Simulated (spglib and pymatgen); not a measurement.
TmAlPt in Pnma

```cif
data_Al4Pt4Tm4
_chemical_formula_sum 'Tm4 Al4 Pt4'
_space_group_name_H-M_alt 'Pnma'
_space_group_IT_number 62
_space_group_name_Hall '-P 2ac 2n'
_cell_length_a 6.79682
_cell_length_b 4.35429
_cell_length_c 7.67801
_cell_angle_alpha 90.000
_cell_angle_beta 90.000
_cell_angle_gamma 90.000
loop_
_atom_site_label
_atom_site_type_symbol
_atom_site_symmetry_multiplicity
_atom_site_Wyckoff_symbol
_atom_site_fract_x
_atom_site_fract_y
_atom_site_fract_z
_atom_site_occupancy
Tm1 Tm 4 c 0.02842 0.25000 0.68090 1
Al1 Al 4 c 0.14351 0.25000 0.06332 1
Pt1 Pt 4 c 0.26967 0.25000 0.38212 1
```

Problem. Do the factor-group analysis of the Γ-point phonons.

Solution. Point group mmm, 12 atoms in the primitive cell, 36 modes. Γ = 6Ag + 3B1g + 6B2g + 3B3g + 3Au + 6B1u + 3B2u + 6B3u. Acoustic: B1u + B2u + B3u. IR active: 5B1u + 2B2u + 5B3u. Raman active: 6Ag + 3B1g + 6B2g + 3B3g. Silent: 3Au. (Labels as in phonopy's character tables, standard setting.)

Structure: Materials Project mp-1095579, relaxed with DFT. Analysis: spglib and pymatgen, 0.01 Å.
